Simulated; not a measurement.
# 1T-NiSeTe monolayer in a perpendicular field, part 2 of 3

What dipole does a perpendicular field induce in the 1T-NiSeTe monolayer? A positive field points along +c.

Plane-wave DFT, PBE-D3(BJ), built-in PAW (the session's first sound run).

So far. Step 2 (Relaxation): The lattice constant a goes from 3.665 to 3.593 Å.

## 3. Single point, field 0, start network

A sawtooth potential applies the field, turning back in the middle of the vacuum. With the dipole correction the typed value is the field outside the slab. The induced dipole is small, so the SCF threshold is tight.

The cell differs from the one that the last finished run ended in (c 35.751 → 20.677 Å).

Contents of input.yaml:

```yaml
crystal:
  lattice:
    - [3.5927415866, 0.0, 0.0]
    - [-1.7963707933, 3.1114054832, 0.0]
    - [0.0, 0.0, 20.6767438078]
  atoms:
    - { symbol: Te, position: [0.6666666667, 0.3333333333, 0.435271631] }
    - { symbol: Ni, position: [0.0, 0.0, 0.5055585354] }
    - { symbol: Se, position: [0.3333333333, 0.6666666667, 0.564728369] }
kpoints:
  mp_grid: { grid: [18, 18, 1] }
  band_path:
    path: [[0, 0, 0], [0.5, 0, 0], [0.33333333, 0.33333333, 0], [0, 0, 0]]
    npoints: 16
hamiltonian:
  xc: pbe
  dispersion: d3bj
scf:
  occupations: { method: fermi_dirac, width: 0.02585 }
  convergence: { dr2_threshold: 1.0e-10 }
efield:
  axis: 3
  dipole_correction: true
  ramp_position: 0.97
  ramp_width: 0.06
  amplitude: 0
output:
  dos: { projected: true, e_range: [-6, 5] }
  bader: true
  write_potential: true
  write_density: true
  volumetric_format: npy
  elf: true
```

Run with:

```bash
> dft run input.yaml --threads 4 --pin off --max-ram 6144MiB --backend cpu --events-out ev --progress --plain --runs-dir out
```

Numbers of over 12 decimals in the logs are rounded to 6 here.

Output:

```text
[...]
Crystal: 3 atoms, lattice volume = 231.134 Å³
Basis set: ecut = 420 eV, 4425 PW (Γ)
Bands: 30, of which v1, the nominal top of the filled ones, is band 25 counted from 1 (24 counted from 0)
Symmetry: 6 space group operations
[...]
k-points: 37 of 324 (time reversal used)
[...]
SCF iter   1: F=—  HF=-18290.162371 eV  |F-HF|=—  |Δ(HF+E_count)|=         —  Δρ=3.50e-3  dr2=2.70e-2  ethr=1.77e-3  p=-0.048 e·Å  D=-3.76e-2 V/Å  ΔV_dip=0.78 eV  dr2_dipole=1.96e-4  V_vac-E_F(+/−)=5.18/4.40 eV  ⟨swp⟩=9.8  Hψ=5793  notcnv=0
efield: sawtooth ramp at fractional position 0.9700 (set: `efield.ramp_position`, or a place that a band, a saddle search or an elastic batch's reference lends), width 0.0600; the density the first Hamiltonian is built on has a dipole p = -0.048 e·Å; the dipole correction subtracts the counter field D = -3.76e-2 V/Å, which shifts the + side's vacuum level by +0.78 eV against the − side's; the planar-averaged density in the ramp window peaks in size at 2.4e-5 e/Å³
[...]
SCF iter   2: F=—  HF=-18290.158104 eV  |F-HF|=—  |Δ(HF+E_count)|=   4.27e-3  Δρ=1.18e-3  dr2=2.20e-3  ethr=5.40e-5  p=-0.049 e·Å  D=-3.84e-2 V/Å  ΔV_dip=0.79 eV  dr2_dipole=4.59e-6  V_vac-E_F(+/−)=5.16/4.36 eV  ⟨swp⟩=3.7  Hψ=2058  notcnv=0  defer=10
[...]
SCF iter  12: F=-18290.159721 eV  HF=-18290.159721 eV  |F-HF|=9.09e-11  |Δ(HF+E_count)|=  2.18e-11  Δρ=3.79e-8  dr2=2.94e-12  ethr=1.00e-12  p=-0.049 e·Å  D=-3.84e-2 V/Å  ΔV_dip=0.79 eV  dr2_dipole=1.44e-15  V_vac-E_F(+/−)=5.16/4.36 eV  ⟨swp⟩=2.0  Hψ=2488  notcnv=0
SCF 1 converged in 12 iterations: F = -18290.159721 eV  dr2 = 2.94e-12
[...]
NSCF: frozen V_eff on 49 k-points
efield: sawtooth ramp at fractional position 0.9700 (kept from the solve that this one continues, or follows in the run), width 0.0600; the density the first Hamiltonian is built on has a dipole p = -0.049 e·Å; the dipole correction subtracts the counter field D = -3.84e-2 V/Å, which shifts the + side's vacuum level by +0.79 eV against the − side's; the planar-averaged density in the ramp window peaks in size at 1.8e-5 e/Å³
WARN: The output density's exchange-correlation potential varies sharply where the density is thin. Do not read a vacuum level from v_tot or v_xc, or from such a field of the output density. On a cell that repeats whose density bears no net charge and no dipole along the vacuum's axis use v_es (v_loc + v_h of the components); under efield.dipole_correction with no amplitude use v_es + v_field, which holds any externa [...]
SCF converged after 12 iterations
Free energy (F): -18290.159721 eV
[...]
Internal energy: -18290.154844 eV  (E = F + TS)
E sigma→0 (E₀):  -18290.157283 eV
Entropy (-TS):   -0.004877 eV (-1.626 meV/atom)
Fermi energy:    -0.303157 eV
Dipole field:    D = -0.038377 V/Å  (p = -0.049020 e·Å, saw-weighted, corrected)
Work function:   Φ+ = 5.1576 eV   Φ− = 4.3641 eV
Levels:          The Fermi level and band energies are counted from a zero that moves with the ramp; work functions are not
[...]
--- Band table (eV; the first three rows and the last of 37) ---
  k-point 0: bands = [... 21 lower, -2.2447, -1.1461, 0.0630, 0.0630, 1.6212, 1.6212, 3.3935, 4.3803, ... 1 higher]
  k-point 1: bands = [... 21 lower, -2.2468, -1.1114, -0.1528, -0.0015, 1.3673, 1.5869, 3.4615, 4.4348, ... 1 higher]
  k-point 2: bands = [... 21 lower, -2.2740, -1.0484, -0.6177, -0.1862, 0.7951, 1.5024, 3.6316, 4.5697, ... 1 higher]
  k-point 36: bands = [... 21 lower, -3.2559, -2.4858, -2.0199, -1.8583, -0.3125, 0.4458, 4.5449, 6.1041, ... 1 higher]
--- Bader charges: 3 sites ---
  site symbol  charge [e]  shift [e]
     0     Te      0.0429     0.0034
     1     Ni      0.2091     0.0054
     2     Se     -0.2519     0.0020
  estimated error of the sums over rays = 5.1e-4 e
```

Run time: 12 s. Hardware: 4 threads of Intel Xeon Platinum 8559C (Emerald Rapids), shared host; peak memory 0.74 GiB; 47 s of CPU time.

This step gave:

| Property | Result |
| --- | --- |
| energy at zero smearing | -18290.1573 eV |
| work function, upper face | 5.158 eV |
| work function, lower face | 4.364 eV |
| dipole along the normal | -0.04902 e·Å |
| step between the vacuum levels | 0.7935 eV |

Running mean over a fixed 2.7 Å (it still follows the layers) of the planar mean; the ramp of the sawtooth is left out. Electron's electrostatic potential energy less the Fermi level against z:

```csv
z (Å),electron's electrostatic potential energy less the Fermi level (eV)
3.0,4.36
3.5,4.36
4.0,4.36
4.5,4.36
5.0,4.36
5.5,4.34
6.0,4.26
6.5,3.97
7.0,2.95
7.5,1.70
8.0,0.696
8.5,-1.07
9.0,-3.25
9.5,-5.15
10.0,-5.80
10.5,-6.36
11.0,-6.15
11.5,-4.51
12.0,-1.98
12.5,0.429
13.0,2.25
13.5,3.79
14.0,4.80
14.5,5.07
15.0,5.14
15.5,5.15
16.0,5.16
16.5,5.16
17.0,5.16
17.5,5.16
```

The density of states has structure finer than the step of the table below, so its rows give means over 0.2 eV, whole bins alone (the curve runs from -6 to 1.99 eV). Peaks (eV: height): -4.79: 14.7, -3.68: 10.5, -3.57: 13.5, -3.49: 9.79, -2.14: 13.9, -2.09: 19.5, 0.97: 9.38.

The density of states by energy, zero at the Fermi level; means over each step:

energy (eV), density of states (states/eV a cell) and a bar:
```
     -5.8        1.1 ##
     -5.6        1.5 ####
     -5.4        0.8 #
     -5.2        0.8 #
     -5.0        2.1 ######
     -4.8        7.1 ##########################
     -4.6        2.3 #######
     -4.4        2.4 #######
     -4.2        1.3 ###
     -4.0        1.2 ##
     -3.8        3.7 #############
     -3.6        8.0 ##############################
     -3.4        3.6 ############
     -3.2        1.5 ####
     -3.0        3.3 ###########
     -2.8        2.8 #########
     -2.6        4.5 ################
     -2.4        3.4 ###########
     -2.2        7.0 ##########################
     -2.0        6.6 ########################
     -1.8        4.8 #################
     -1.6        3.2 ###########
     -1.4        4.0 ##############
     -1.2        2.5 ########
     -1.0        1.9 #####
     -0.8        2.2 ######
     -0.6        1.6 ####
     -0.4        1.7 ####
     -0.2        0.6 
      0.0        1.7 #####
      0.2        1.9 #####
      0.4        2.9 #########
      0.6        2.0 ######
      0.8        2.9 #########
      1.0        4.1 ##############
      1.2        1.8 #####
      1.4        2.0 ######
      1.6        1.0 #
      1.8        0.6
```

Projected DOS per atom over height of the atomic layer and energy from the Fermi level. Layers: Te Ni Se from below.

Ten even steps from '_' (0.1 states/eV) to '@' (5.3 states/eV), each cell a mean:
```
______
..____
::....
......
......
____..
____..
..__..
__....
..--..
..++..
..@@__
..++__
__--__
__..__
::%%--
______
..__..
--..--
______
______
______
```
Columns: height of the atomic layer (Å) from 9 to 11.7 (not evenly spaced); rows upwards: energy from the Fermi level (eV) from -5.96 to 1.96.

The electronic bands at the labelled points (eV, zero at the Fermi level):

| point | band 22 | band 23 | band 24 | band 25 | band 26 | band 27 | band 28 | band 29 |
| --- | --- | --- | --- | --- | --- | --- | --- | --- |
| Γ | -1.94 | -0.84 | 0.37 | 0.37 | 1.92 | 1.92 | 3.70 | 4.68 |
| halfway | -2.18 | -1.44 | -0.79 | -0.67 | 0.24 | 1.57 | 4.56 | 4.89 |
| M | -2.22 | -2.02 | -1.98 | -1.86 | 0.85 | 1.40 | 3.61 | 5.47 |
| halfway | -2.54 | -2.13 | -1.85 | -1.50 | 0.33 | 0.89 | 4.56 | 6.58 |
| K | -2.95 | -2.18 | -1.72 | -1.56 | -0.01 | 0.75 | 4.85 | 6.41 |
| halfway | -2.15 | -1.54 | -1.44 | -0.53 | 0.39 | 0.84 | 4.88 | 5.64 |
| Γ | -1.94 | -0.84 | 0.37 | 0.37 | 1.92 | 1.92 | 3.70 | 4.68 |

ELF in the ca plane at fractional y = 0.000, with atoms of Ni within 0.2 Å of it. It is the smooth field of the valence electrons, not physical close to the nuclei.

Ten even steps from '0' (0.00) to '9' (0.70), each cell a mean:
```
00000000000000000012323575322100000000000000
00000000000000001235553332244310000000000000
00000000000000024677776323688753100000000000
00000000000000247998776435899986310000000000
00000000000000258998766435899997410000000000
00000000000000136898776434799875210000000000
00000000000000012456764222466531000000000000
00000000000000000123432353222100000000000000
00000000000000000001223696321100000000000000
```
Columns run along c (16.0 Å, from fractional 0.08 to 0.86 of the cell), rows up along a (3.6 Å). Atoms in or near the plane, at fractional coordinates: Ni at (0.51, 0.00).

Valence density in the ca plane at fractional y = 0.000, with atoms of Ni within 0.2 Å of it. It is the smooth field of the valence electrons, not physical close to the nuclei.

Values in e/Å³, 5 rows by 16 columns, each cell a mean:
```
 0  0  0  0  0  0  0  0  7  4  0  0  0  0  0  0
 0  0  0  0  0  0  0  0  0  0  0  0  0  0  0  0
 0  0  0  0  0  0  0  0  0  0  0  0  0  0  0  0
 0  0  0  0  0  0  0  0  1  0  0  0  0  0  0  0
 0  0  0  0  0  0  0  0 13  8  0  0  0  0  0  0
```
Columns run along c (16.0 Å, from fractional 0.08 to 0.86 of the cell), rows up along a (3.6 Å). Atoms in or near the plane, at fractional coordinates: Ni at (0.51, 0.00).

Electrostatic potential energy in the ca plane at fractional y = 0.000, with atoms of Ni within 0.2 Å of it. With pseudopotentials it is smooth inside the atoms' cores, unlike the true potential.

Values in eV, 5 rows by 16 columns, each cell a mean:
```
  4   4   4   4   4   2  -4 -25  -9   3   4   5   5   5   5   5
  4   4   4   4   3  -2  -4  -3  -2   1   4   5   5   5   5   5
  4   4   4   4   3  -5  -9   1  -4  -1   4   5   5   5   5   5
  4   4   4   4   3   0  -3  -9  -2   2   4   5   5   5   5   5
  4   4   4   4   4   3  -6 -27 -12   4   5   5   5   5   5   5
```
Columns run along c (16.0 Å, from fractional 0.15 to 0.92 of the cell; values clipped at the 3rd and 97th percentile), rows up along a (3.6 Å). Atoms in or near the plane, at fractional coordinates: Ni at (0.51, 0.00).

The work function of the upper face is 5.16 eV.

## 4. Atoms held, field 0.1 V/Å

input.yaml, as its differences from that of step 3:

```diff
@@ -23,8 +23,6 @@
   dipole_correction: true
-  ramp_position: 0.97
-  ramp_width: 0.06
-  amplitude: 0
+  ramp_position: 0.9468
+  ramp_width: 0.0977
+  amplitude: 0.1
 output:
-  dos: { projected: true, e_range: [-6, 5] }
-  bader: true
   write_potential: true
@@ -32,2 +30 @@
   volumetric_format: npy
-  elf: true
```

Output:

```text
[...]
Crystal: 3 atoms, lattice volume = 231.134 Å³
Basis set: ecut = 420 eV, 4425 PW (Γ)
Bands: 30, of which v1, the nominal top of the filled ones, is band 25 counted from 1 (24 counted from 0)
Symmetry: 6 space group operations
[...]
k-points: 37 of 324 (time reversal used)
[...]
k-point 0: bands = [... 21 lower, -2.2520, -1.1402, 0.0638, 0.0638, 1.6189, 1.6189, 3.1980, 4.2305, ... 1 higher]
  k-point 1: bands = [... 21 lower, -2.2535, -1.1064, -0.1518, -0.0008, 1.3652, 1.5847, 3.2589, 4.3157, ... 1 higher]
  k-point 2: bands = [... 21 lower, -2.2791, -1.0480, -0.6145, -0.1856, 0.7934, 1.5004, 3.4189, 4.5076, ... 1 higher]
  k-point 36: bands = [... 21 lower, -3.2529, -2.4860, -2.0223, -1.8579, -0.3129, 0.4442, 4.5305, 6.0695, ... 1 higher]
[key lines of the parts left out:]
SCF converged after 14 iterations
Free energy (F): -18290.156472 eV
Fermi energy:    -0.303543 eV
Dipole field:    D = -0.012491 V/Å  (p = -0.015956 e·Å, saw-weighted, corrected)
```

The job ended after 6.9 s (4 threads; peak memory 0.72 GiB).

The dipole is -0.0160 e·Å, 0.0331 e·Å from its value without field.

## 5. Single point, field -0.1 V/Å

input.yaml, as its differences from that of step 4:

```diff
@@ -25,3 +25,3 @@
   ramp_width: 0.0977
-  amplitude: 0.1
+  amplitude: -0.1
 output:
```

Output:

```text
[...]
Crystal: 3 atoms, lattice volume = 231.134 Å³
Basis set: ecut = 420 eV, 4425 PW (Γ)
Bands: 30, of which v1, the nominal top of the filled ones, is band 25 counted from 1 (24 counted from 0)
Symmetry: 6 space group operations
[...]
k-points: 37 of 324 (time reversal used)
[...]
k-point 0: bands = [... 21 lower, -2.2321, -1.1468, 0.0676, 0.0676, 1.6290, 1.6290, 3.5486, 4.1845, ... 1 higher]
  k-point 1: bands = [... 21 lower, -2.2348, -1.1109, -0.1484, 0.0032, 1.3749, 1.5946, 3.6248, 4.2289, ... 1 higher]
  k-point 2: bands = [... 21 lower, -2.2635, -1.0435, -0.6152, -0.1812, 0.8022, 1.5099, 3.8086, 4.3533, ... 1 higher]
  k-point 36: bands = [... 21 lower, -3.2535, -2.4802, -2.0121, -1.8531, -0.3066, 0.4528, 4.5642, 6.1417, ... 1 higher]
[key lines of the parts left out:]
SCF converged after 14 iterations
Free energy (F): -18290.166275 eV
Fermi energy:    -0.297261 eV
Dipole field:    D = -0.064234 V/Å  (p = -0.082047 e·Å, saw-weighted, corrected)
```

Run time: 7.3 s. Hardware: 4 threads; peak memory 0.72 GiB.

The dipole is -0.0820 e·Å, -0.0330 e·Å from its value without field.

## 6. Atoms held, field 0.5 V/Å

input.yaml, as its differences from that of step 5:

```diff
@@ -23,5 +23,5 @@
   dipole_correction: true
-  ramp_position: 0.9468
-  ramp_width: 0.0977
-  amplitude: -0.1
+  ramp_position: 0.8678
+  ramp_width: 0.2557
+  amplitude: 0.5
 output:
```

Output:

```text
[...]
Crystal: 3 atoms, lattice volume = 231.134 Å³
Basis set: ecut = 420 eV, 4425 PW (Γ)
Bands: 30, of which v1, the nominal top of the filled ones, is band 25 counted from 1 (24 counted from 0)
Symmetry: 6 space group operations
[...]
k-points: 37 of 324 (time reversal used)
[...]
k-point 0: bands = [... 21 lower, -2.3103, -1.1470, 0.0381, 0.0381, 1.5811, 1.5811, 2.1726, 3.5270, ... 1 higher]
  k-point 1: bands = [... 21 lower, -2.3095, -1.1175, -0.1768, -0.0269, 1.3280, 1.5472, 2.2232, 3.5930, ... 1 higher]
  k-point 2: bands = [... 21 lower, -2.3288, -1.0773, -0.6308, -0.2127, 0.7581, 1.4638, 2.3695, 3.7590, ... 1 higher]
  k-point 36: bands = [... 21 lower, -3.2697, -2.5155, -2.0602, -1.8855, -0.3432, 0.4094, 4.4363, 5.8698, ... 1 higher]
[key lines of the parts left out:]
SCF converged after 14 iterations
Free energy (F): -18290.176649 eV
Fermi energy:    -0.333745 eV
Dipole field:    D = 0.091723 V/Å  (p = 0.117161 e·Å, saw-weighted, corrected)
```

It took 7.6 s on 4 threads; peak memory 0.72 GiB.

The dipole is 0.117 e·Å, 0.166 e·Å from its value without field.

## 7. Single point, field -0.3 V/Å

input.yaml, as its differences from that of step 6:

```diff
@@ -23,6 +23,8 @@
   dipole_correction: true
-  ramp_position: 0.8678
-  ramp_width: 0.2557
-  amplitude: 0.5
+  ramp_position: 0.9433
+  ramp_width: 0.1046
+  amplitude: -0.3
 output:
+  dos: { projected: true, e_range: [-6, 5] }
+  bader: true
   write_potential: true
@@ -30 +32,2 @@
   volumetric_format: npy
+  elf: true
```

Output:

```text
[...]
Crystal: 3 atoms, lattice volume = 231.134 Å³
Basis set: ecut = 420 eV, 4425 PW (Γ)
Bands: 30, of which v1, the nominal top of the filled ones, is band 25 counted from 1 (24 counted from 0)
Symmetry: 6 space group operations
[...]
k-points: 37 of 324 (time reversal used)
[...]
k-point 2: bands = [... 21 lower, -2.2539, -1.0458, -0.6216, -0.1826, 0.8052, 1.5137, 3.6642, 4.1904, ... 1 higher]
  k-point 36: bands = [... 21 lower, -3.2598, -2.4801, -2.0077, -1.8540, -0.3059, 0.4557, 4.5894, 6.1980, ... 1 higher]
--- Bader charges: 3 sites ---
  site symbol  charge [e]  shift [e]
     0     Te      0.0635     0.0034
     1     Ni      0.2081     0.0054
     2     Se     -0.2717     0.0020
  estimated error of the sums over rays = 5.2e-4 e
[key lines of the parts left out:]
SCF converged after 14 iterations
Free energy (F): -18290.189290 eV
Fermi energy:    -0.296716 eV
Dipole field:    D = -0.115940 V/Å  (p = -0.148094 e·Å, saw-weighted, corrected)
```

It took 13 s on 4 threads; peak memory 0.73 GiB; 50 s of CPU time.

The dipole is -0.148 e·Å, -0.0991 e·Å from its value without field.

## 8. Response, atoms held

This step: plane-wave DFT, PBE-D3(BJ), built-in PAW; response to a field along the normal, atoms held.

The dipoles give the slope, and the difference of two potentials shows where the field is screened.

Numbers from this step:

```yaml
equivalent_conductor_thickness_p_eps_0ae: 5.349 Å
distance_between_the_outer_atoms: 2.677 Å
```

Dipole of the cell against applied field:

```
applied field (V/Å)  dipole of the cell (e·Å)
             -0.300                    -0.148
             -0.100                   -0.0820
              0.000                   -0.0490
              0.100                   -0.0160
              0.500                     0.117
```

Local field over the applied field, running mean. From the potentials at -0.1 and 0.1 V/Å; running mean over 2.5 Å. Table of local field over applied field by z:

| z (Å) | local field over applied field |
| --- | --- |
| 4.02 | 0.998 |
| 4.45 | 0.995 |
| 4.88 | 0.989 |
| 5.31 | 0.976 |
| 5.74 | 0.949 |
| 6.17 | 0.896 |
| 6.61 | 0.805 |
| 7.04 | 0.676 |
| 7.47 | 0.528 |
| 7.90 | 0.379 |
| 8.33 | 0.240 |
| 8.76 | 0.126 |
| 9.19 | 0.0534 |
| 9.62 | 0.0205 |
| 10.05 | 0.00728 |
| 10.63 | 0.0131 |
| 11.06 | 0.0373 |
| 11.49 | 0.0927 |
| 11.92 | 0.191 |
| 12.35 | 0.323 |
| 12.78 | 0.472 |
| 13.21 | 0.623 |
| 13.64 | 0.764 |
| 14.07 | 0.872 |
| 14.50 | 0.938 |
| 14.93 | 0.971 |
| 15.36 | 0.987 |
| 15.79 | 0.995 |
| 16.23 | 0.998 |
| 16.66 | 0.999 |

Electrons, planar mean, per unit field. Table of induced electron density by z:

| z (Å) | induced electron density (e/Å³ per V/Å) |
| --- | --- |
| 4.02 | 9.9e-6 |
| 4.45 | 2.3e-5 |
| 4.88 | 5.4e-5 |
| 5.31 | 1.2e-4 |
| 5.74 | 2.6e-4 |
| 6.17 | 5.4e-4 |
| 6.61 | 0.00108 |
| 7.04 | 0.00200 |
| 7.47 | 0.00307 |
| 7.90 | 0.00316 |
| 8.33 | 0.00136 |
| 8.76 | 6.8e-4 |
| 9.19 | 3.4e-4 |
| 9.62 | 3.1e-4 |
| 10.05 | -1.5e-4 |
| 10.63 | -8.5e-5 |
| 11.06 | -2.7e-4 |
| 11.49 | -5.5e-4 |
| 11.92 | -9.2e-4 |
| 12.35 | -0.00248 |
| 12.78 | -0.00348 |
| 13.21 | -0.00252 |
| 13.64 | -0.00138 |
| 14.07 | -6.7e-4 |
| 14.50 | -3.1e-4 |
| 14.93 | -1.4e-4 |
| 15.36 | -5.9e-5 |
| 15.79 | -2.5e-5 |
| 16.23 | -1.0e-5 |
| 16.66 | -3.9e-6 |

By hand: between -0.1 and 0.1 V/Å the dipole changes by 0.06609 e·Å, a slope of 0.3305 e·Å²/V. A perfect conductor of thickness t has p = ε₀AEt, so t = 180.95 × 0.3305 / 11.178 = 5.35 Å (e/ε₀ = 180.95 V·Å, A in Å²).

The induced dipole is that of a conductor 5.35 Å thick.

(Continued in part 3 of 3.)

[Logs are printed without paths, hosts, clocks, repeated set-up lines and the standing remarks that a program may print on its own settings, such as how far it seeks lower states.]

[Hosts, paths, dates, database ids (printed as entryN), source tags and the programs' standing remarks are cut or masked in the printed files.]

[Maps of the electrostatic potential energy from the program leave out the sawtooth potential of an applied field or a dipole correction, so their vacuum need not be flat; planar profiles and work functions include it.]

[The density of states shown here was stored with 400 of the rows of the run's finer table, so its peaks can read low, often by over a quarter, or be missed, and its means over a window can be off by a tenth or more.]
